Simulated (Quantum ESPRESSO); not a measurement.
Field gradients of K$_{2}$RbBiCl$_{6}$ from the PAW reconstruction of the field gradient on a scalar-relativistic PBE ground state (a modified build of Quantum ESPRESSO, JTH datasets), 25 Ha, k-mesh 4×4×4 through Γ:

```
CELL_PARAMETERS angstrom
      0.00000     5.81151     5.81151
      5.81151     0.00000     5.81151
      5.81151     5.81151     0.00000
ATOMIC_POSITIONS crystal
  K  0.75000 0.75000 0.75000
  K  0.25000 0.25000 0.25000
  Rb 0.50000 0.50000 0.50000
  Bi 0.00000 0.00000 0.00000
  Cl 0.76660 0.23340 0.23340
  Cl 0.23340 0.76660 0.76660
  Cl 0.23340 0.76660 0.23340
  Cl 0.76660 0.23340 0.76660
  Cl 0.23340 0.23340 0.76660
  Cl 0.76660 0.76660 0.23340
```
The cell comes from the Materials Project (a computed structure). It is K2RbBiCl6 in Fm-3m; whether this form has been observed was not checked. Stability against distortions was not tested.

Vzz is the sum of three terms, each taken along its main axis: the smooth valence density, the ions (nucleus and frozen core) with the augmentation charges of all other spheres, and the all-electron minus smooth density in the atom's own sphere. The split hangs on the datasets.  Cores are frozen. Against all-electron runs on small test molecules, this scheme's |Vzz| missed by −3 to −9 % on Cl.

```
site                          smooth valence density  ions and other spheres  own sphere  Vzz (a.u.)
----------------------------  ----------------------  ----------------------  ----------  ----------
Cl (atoms 5, 6, 7, 8, 9, 10)                  -0.129                   0.191  (withheld)  (withheld)
```

Task: Fill in the missing entries.

Result: 
- Cl (atoms 5, 6, 7, 8, 9, 10), own sphere: 0.769
- Cl (atoms 5, 6, 7, 8, 9, 10), Vzz (a.u.): 0.832
